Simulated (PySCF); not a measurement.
C₂H₉NOSi₂, SMILES N[Si@H]1OCC[SiH2]1.

Coordinates come from a PBE0-D3(BJ)/def2-SVP optimisation. The structure was generated by enumeration; whether it is a known compound was not checked. One conformer was computed; it need not be the lowest.

All values below come from M06-2X/def2-TZVP run with PySCF.

The molecule is in vacuum.

- total energy: -790.62490 hartree
- highest occupied level: -8.32 eV
- lowest empty level: 0.79 eV
- orbital gap: 9.11 eV
- dipole moment: 0.204 e·Å
- quadrupole, principal values (traceless, Buckingham form, about the centre of nuclear charge): -7.80, 0.06, 7.74 D·Å
- mean static polarisability: 84.6 bohr³ (12.53 Å³)
- polarisability, principal values: 75.3, 84.9, 93.6 bohr³
